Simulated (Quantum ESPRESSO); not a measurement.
## NdSbPt: parallel and opposed starts

Aim: find out which collinear order of NdSbPt costs least.

Main program and level: Quantum ESPRESSO 7.5; PBE with U = 4.8 eV on Nd f (atomic projectors); plane waves with SSSP 1.3 efficiency PBE potentials, no spin-orbit coupling.

### Step 1. The structure

The structure is hexagonal, space group P6_3mc (No. 186). The conventional cell has a = 4.538 Å, b = 4.538 Å, c = 8.205 Å, α = 90.00°, β = 90.00°, γ = 120.00°. Nd has 3 Pt at 3.14 Å and 6 Sb at 3.28 to 3.38 Å nearest. Nearest to Sb lie 3 Pt at 2.65 Å and 6 Nd at 3.28 to 3.38 Å. Pt has 3 Sb at 2.65 Å and 3 Nd at 3.14 Å nearest. Farther neighbours are not listed.

The cell comes from Materials Project 2023-11-01, a database of computed structures, and need not be the stable phase.

The settings of this session are cheaper than careful work needs (see the inputs), so it shows what such settings give, not the properties of the crystal.

### Step 2. Run 1 (ferro ++)

The signs are those of the starting moments on the seeded atoms, the atoms that are given a moment.

Input file pw.in:

```
&CONTROL
  calculation = 'scf'
  prefix = 'pwscf'
  outdir = './tmp'
  pseudo_dir = './pseudo'
  disk_io = 'nowf'
  tprnfor = .true.
  tstress = .true.
/
&SYSTEM
  ibrav = 0
  nat = 6
  ntyp = 3
  ecutwfc = 30
  ecutrho = 240
  nbnd = 60
  occupations = 'smearing'
  smearing = 'fd'
  degauss = 0.00734986
  nspin = 2
  starting_magnetization(1) = 0.2143
  starting_magnetization(2) = 0
  starting_magnetization(3) = 0
/
&ELECTRONS
  conv_thr = 1.2d-08
  electron_maxstep = 150
  mixing_beta = 0.5
  mixing_ndim = 12
/
ATOMIC_SPECIES
Nd    144.2420 Nd.paw.z_14.atompaw.wentzcovitch.v1.2.upf
Sb    121.7600 sb_pbe_v1.4.uspp.F.UPF
Pt    195.0840 pt_pbe_v1.4.uspp.F.UPF
CELL_PARAMETERS angstrom
   4.5377383151    0.0000000000    0.0000000000
  -2.2688691576    3.9297966566    0.0000000000
   0.0000000000    0.0000000000    8.2048630100
ATOMIC_POSITIONS crystal
Nd      0.0000000000    0.0000000000    0.4980978100
Nd      0.0000000000    0.0000000000    0.9980978100
Sb      0.6666666700    0.3333333300    0.2386974100
Sb      0.3333333300    0.6666666700    0.7386974100
Pt      0.3333333300    0.6666666700    0.2871047900
Pt      0.6666666700    0.3333333300    0.7871047900
K_POINTS automatic
4 4 2 0 0 0
HUBBARD {atomic}
U Nd-4f 4.8000
```

On the command line:

```bash
$ OMP_NUM_THREADS=1 mpirun -n 2 pw.x -nk 2 -in pw.in > pw.out
```

Log:

```text
Program PWSCF v.7.5 starts

     file Nd.paw.z_14.atompaw.wentzcovitch.v1.2.upf: wavefunction(s)  6S 0P 5D 0D 0F renormalized
     Message from routine setup:
     using ibrav=0 with symmetry is DISCOURAGED, use correct ibrav instead

     K-points division:     npool     =       2
     Subspace diagonalization in iterative solution of the eigenvalue problem:

     G-vector sticks info
     --------------------
     sticks:   dense  smooth     PW     G-vecs:    dense   smooth      PW
     Sum        1213     595    187                61961    21817    3503

     Using Slab Decomposition

     bravais-lattice index     =            0
     lattice parameter (alat)  =       8.5751  a.u.
     unit-cell volume          =     987.3644 (a.u.)^3
     number of atoms/cell      =            6
     number of atomic types    =            3
     number of electrons       =        90.00
     number of Kohn-Sham states=           60
     kinetic-energy cutoff     =      30.0000  Ry
     charge density cutoff     =     240.0000  Ry
     scf convergence threshold =      1.2E-08
     mixing beta               =       0.5000
     number of iterations used =           12  plain     mixing
     Exchange-correlation=  SLA  PW   PBX  PBC
                           (   1   4   3   4   0   0   0)
     Hubbard projectors: atomic
     Hubbard parameters of DFT+U (Dudarev formulation) in eV:
     U(Nd-4f) =  4.8000

     Internal variables: lda_plus_u =T, lda_plus_u_kind = 0

     Internal variables: orbital_resolved =F, hub_pot_fix =F, apply_U = F

     celldm(1)=   8.575083  celldm(2)=   0.000000  celldm(3)=   0.000000
     celldm(4)=   0.000000  celldm(5)=   0.000000  celldm(6)=   0.000000

     crystal axes: (cart. coord. in units of alat)
               a(1) = (   1.000000   0.000000   0.000000 )
               a(2) = (  -0.500000   0.866025   0.000000 )
               a(3) = (   0.000000   0.000000   1.808139 )

     reciprocal axes: (cart. coord. in units 2 pi/alat)
               b(1) = (  1.000000  0.577350 -0.000000 )
               b(2) = (  0.000000  1.154701  0.000000 )
               b(3) = (  0.000000 -0.000000  0.553055 )

     PseudoPot. # 1 for Nd read from file:
     Nd.paw.z_14.atompaw.wentzcovitch.v1.2.upf
     Pseudo is Projector augmented-wave + core cor, Zval = 14.0
     Generated using ATOMPAW code
     Shape of augmentation charge: BESSEL
     Using radial grid of 1105 points,  8 beta functions with:
                l(1) =   0
                l(2) =   0
                l(3) =   1
                l(4) =   1
                l(5) =   2
                l(6) =   2
                l(7) =   3
                l(8) =   3
     Q(r) pseudized with 0 coefficients

     PseudoPot. # 2 for Sb read from file:
     sb_pbe_v1.4.uspp.F.UPF
     Pseudo is Ultrasoft + core correction, Zval = 15.0
     Generated by new atomic code, or converted to UPF format
     Using radial grid of  891 points,  6 beta functions with:
                l(1) =   0
                l(2) =   0
                l(3) =   1
                l(4) =   1
                l(5) =   2
                l(6) =   2
     Q(r) pseudized with  8 coefficients,  rinner =    1.350   1.350   1.350
                                                       1.350   1.350

     PseudoPot. # 3 for Pt read from file:
     pt_pbe_v1.4.uspp.F.UPF
     Pseudo is Ultrasoft + core correction, Zval = 16.0
     Generated by new atomic code, or converted to UPF format
     Using radial grid of  985 points,  6 beta functions with:
                l(1) =   0
                l(2) =   0
                l(3) =   1
                l(4) =   1
                l(5) =   2
                l(6) =   2
     Q(r) pseudized with  8 coefficients,  rinner =    1.300   1.300   1.300
                                                       1.300   1.300

     atomic species   valence    mass     pseudopotential
     Nd               14.00   144.24200     Nd( 1.00)
     Sb               15.00   121.76000     Sb( 1.00)
     Pt               16.00   195.08400     Pt( 1.00)

     Starting magnetic structure
     atomic species   magnetization
     Nd              0.214
     Sb              0.000
     Pt              0.000

     12 Sym. Ops. (no inversion) found ( 6 have fractional translation)

   Cartesian axes

     site n.     atom                  positions (alat units)
         1        Nd     tau(   1) = (   0.0000000   0.0000000   0.9006302  )
         2        Nd     tau(   2) = (   0.0000000   0.0000000   1.8046999  )
         3        Sb     tau(   3) = (   0.5000000   0.2886751   0.4315982  )
         4        Sb     tau(   4) = (  -0.0000000   0.5773503   1.3356678  )
         5        Pt     tau(   5) = (  -0.0000000   0.5773503   0.5191255  )
         6        Pt     tau(   6) = (   0.5000000   0.2886751   1.4231951  )

     number of k points=     8  Fermi-Dirac smearing, width (Ry)=  0.0073
                       cart. coord. in units 2pi/alat
        k(    1) = (   0.0000000   0.0000000   0.0000000), wk =   0.0312500
        k(    2) = (   0.0000000   0.0000000  -0.2765274), wk =   0.0312500
        k(    3) = (   0.0000000   0.2886751   0.0000000), wk =   0.1875000
        k(    4) = (   0.0000000   0.2886751  -0.2765274), wk =   0.1875000
        k(    5) = (   0.0000000  -0.5773503   0.0000000), wk =   0.0937500
        k(    6) = (   0.0000000  -0.5773503  -0.2765274), wk =   0.0937500
        k(    7) = (   0.2500000   0.4330127   0.0000000), wk =   0.1875000
        k(    8) = (   0.2500000   0.4330127  -0.2765274), wk =   0.1875000

     Dense  grid:    61961 G-vectors     FFT dimensions: (  45,  45,  80)

     Smooth grid:    21817 G-vectors     FFT dimensions: (  30,  30,  60)

     Check: negative core charge=   -0.000003
     Generating pointlists ...
     new r_m :   0.2855 (alat units)  2.4478 (a.u.) for type    1
     new r_m :   0.2409 (alat units)  2.0656 (a.u.) for type    2
     new r_m :   0.2409 (alat units)  2.0656 (a.u.) for type    3

     Initial potential from superposition of free atoms

     starting charge      86.9876, renormalised to      90.0000

     negative rho (up, down):  1.862E-01 1.865E-01

     STARTING HUBBARD OCCUPATIONS:

     =================== HUBBARD OCCUPATIONS ===================
     ------------------------ ATOM    1 ------------------------
     Tr[ns(  1)] (up, down, total) =   3.00000  0.00000  3.00000
     Atomic magnetic moment for atom   1 =   3.00000
     [... lines left out ...]
     ------------------------ ATOM    2 ------------------------
     Tr[ns(  2)] (up, down, total) =   3.00000  0.00000  3.00000
     Atomic magnetic moment for atom   2 =   3.00000
     [... lines left out ...]
     Number of occupied Hubbard levels =    6.0000

     Atomic wfc used for Hubbard projectors are NOT orthogonalized

     Starting wfcs are  106 randomized atomic wfcs
     Checking if some PAW data can be deallocated...

     Self-consistent Calculation

     iteration #  1     ecut=    30.00 Ry     beta= 0.50
     Davidson diagonalization with overlap
     ethr =  1.00E-02,  avg # of iterations =  2.0

     =================== HUBBARD OCCUPATIONS ===================
     ------------------------ ATOM    1 ------------------------
     Tr[ns(  1)] (up, down, total) =   3.60716  0.07672  3.68388
     Atomic magnetic moment for atom   1 =   3.53044
     [... lines left out ...]
     ------------------------ ATOM    2 ------------------------
     Tr[ns(  2)] (up, down, total) =   3.60716  0.07672  3.68388
     Atomic magnetic moment for atom   2 =   3.53044
     [... lines left out ...]
     Number of occupied Hubbard levels =    7.3678

     negative rho (up, down):  1.673E-01 1.690E-01

     total energy              =   -1861.61651927 Ry
     estimated scf accuracy    <       8.54868575 Ry

     total magnetization       =     6.89 Bohr mag/cell
     absolute magnetization    =     8.36 Bohr mag/cell

     iteration #  2     ecut=    30.00 Ry     beta= 0.50
     Davidson diagonalization with overlap
     ethr =  9.50E-03,  avg # of iterations =  5.2

     negative rho (up, down):  1.707E-01 1.721E-01

     total energy              =   -1862.49008715 Ry
     estimated scf accuracy    <      25.80124175 Ry

     total magnetization       =     0.72 Bohr mag/cell
     absolute magnetization    =     0.78 Bohr mag/cell

     iteration #  3     ecut=    30.00 Ry     beta= 0.50
     Davidson diagonalization with overlap
     ethr =  9.50E-03,  avg # of iterations =  3.6

     negative rho (up, down):  1.721E-01 1.733E-01

     total energy              =   -1864.03916350 Ry
     estimated scf accuracy    <      22.75181117 Ry

     total magnetization       =    14.16 Bohr mag/cell
     absolute magnetization    =    14.22 Bohr mag/cell

     [... further iterations left out ...]

     iteration # 36     ecut=    30.00 Ry     beta= 0.50
     Davidson diagonalization with overlap
     ethr =  2.58E-09,  avg # of iterations =  4.6

     negative rho (up, down):  1.709E-01 1.720E-01

     total energy              =   -1866.30131109 Ry
     estimated scf accuracy    <       0.00001307 Ry

     total magnetization       =     6.78 Bohr mag/cell
     absolute magnetization    =     7.51 Bohr mag/cell

     iteration # 37     ecut=    30.00 Ry     beta= 0.50
     Davidson diagonalization with overlap
     ethr =  2.58E-09,  avg # of iterations =  4.1

     negative rho (up, down):  1.709E-01 1.720E-01

     total energy              =   -1866.30131266 Ry
     estimated scf accuracy    <       0.00000224 Ry

     total magnetization       =     6.78 Bohr mag/cell
     absolute magnetization    =     7.50 Bohr mag/cell

     iteration # 38     ecut=    30.00 Ry     beta= 0.50
     Davidson diagonalization with overlap
     ethr =  2.49E-09,  avg # of iterations =  4.1

     negative rho (up, down):  1.709E-01 1.720E-01

     total energy              =   -1866.30131691 Ry
     estimated scf accuracy    <       0.00000011 Ry

     total magnetization       =     6.77 Bohr mag/cell
     absolute magnetization    =     7.50 Bohr mag/cell

     iteration # 39     ecut=    30.00 Ry     beta= 0.50
     Davidson diagonalization with overlap
     ethr =  1.20E-10,  avg # of iterations =  5.4

     negative rho (up, down):  1.709E-01 1.720E-01

     Magnetic moment per site  (integrated on atomic sphere of radius R)
     atom   1 (R=0.285)  charge= 11.6715  magn=  3.4575
     atom   2 (R=0.285)  charge= 11.6715  magn=  3.4575
     atom   3 (R=0.241)  charge= 12.1556  magn= -0.0469
     atom   4 (R=0.241)  charge= 12.1556  magn= -0.0469
     atom   5 (R=0.241)  charge= 13.7226  magn= -0.0926
     atom   6 (R=0.241)  charge= 13.7226  magn= -0.0926

     End of self-consistent calculation

     =================== HUBBARD OCCUPATIONS ===================
     ------------------------ ATOM    1 ------------------------
     Tr[ns(  1)] (up, down, total) =   3.57371  0.03336  3.60707
     Atomic magnetic moment for atom   1 =   3.54035
     [... lines left out ...]
     ------------------------ ATOM    2 ------------------------
     Tr[ns(  2)] (up, down, total) =   3.57371  0.03336  3.60707
     Atomic magnetic moment for atom   2 =   3.54035
     [... lines left out ...]
     Number of occupied Hubbard levels =    7.2141

     [... lines left out ...]
     the Fermi energy is    14.0876 ev

!    total energy              =   -1866.30131705 Ry
     estimated scf accuracy    <          4.7E-09 Ry
     smearing contrib. (-TS)   =      -0.01818196 Ry
     internal energy E=F+TS    =   -1866.28313509 Ry

     The total energy is F=E-TS. E is the sum of the following terms:
     one-electron contribution =    -298.05478157 Ry
     hartree contribution      =     216.55358209 Ry
     xc contribution           =    -230.92297528 Ry
     ewald contribution        =    -694.51673414 Ry
     Hubbard energy            =       0.13916435 Ry
     one-center paw contrib.   =    -859.48139055 Ry

     total magnetization       =     6.77 Bohr mag/cell
     absolute magnetization    =     7.50 Bohr mag/cell

     convergence has been achieved in  39 iterations

     negative rho (up, down):  1.709E-01 1.720E-01

     Forces acting on atoms (cartesian axes, Ry/au):

     atom    1 type  1   force =     0.00000000    0.00000000    0.01248768
     atom    2 type  1   force =     0.00000000   -0.00000000    0.01248768
     atom    3 type  2   force =     0.00000000    0.00000000   -0.00517520
     atom    4 type  2   force =     0.00000000    0.00000000   -0.00517520
     atom    5 type  3   force =     0.00000000    0.00000000   -0.00731247
     atom    6 type  3   force =    -0.00000000   -0.00000000   -0.00731247

     Total force =     0.021735     Total SCF correction =     0.000034

     Computing stress (Cartesian axis) and pressure

     negative rho (up, down):  1.709E-01 1.720E-01
          total   stress  (Ry/bohr**3)                   (kbar)     P=      -47.25
  -0.00030566  -0.00000000   0.00000000          -44.96       -0.00        0.00
  -0.00000000  -0.00030566   0.00000000           -0.00      -44.96        0.00
   0.00000000   0.00000000  -0.00035221            0.00        0.00      -51.81

=------------------------------------------------------------------------------=
   JOB DONE.
=------------------------------------------------------------------------------=
```

It took 4.1 min on 2 MPI ranks of Intel Xeon Platinum 8488C (Sapphire Rapids), shared host; peak memory 0.8 GiB; 8.2 min of CPU time.

Spin moment in the atom's sphere by atom:

| atom | spin moment in the atom's sphere (μB) |
| --- | --- |
| Nd1 | 3.46 |
| Nd2 | 3.46 |
| Sb3 | -0.05 |
| Sb4 | -0.05 |
| Pt5 | -0.09 |
| Pt6 | -0.09 |

Read from the output:

```
smearing term TS       : 0.2474 eV
pressure               : -4.725 GPa
magnetization          : 6.774 μB
absolute magnetization : 7.499 μB
final state            : ferromagnetic
```

[end of part 1 of 2]

[Logs and program files are shortened in this print: banners, set-up blocks, solver, clock and traceback lines can be left out without a mark of their own.]

[Logs are printed without paths, hosts, clocks, repeated set-up lines and the standing remarks that a program may print on its own settings, such as how far it seeks lower states.]

[Hosts, paths, dates, database ids (printed as entryN), source tags and the programs' standing remarks are cut or masked in the printed files.]

[Where a cell is said to come from a database of computed structures, the database is the Materials Project.]
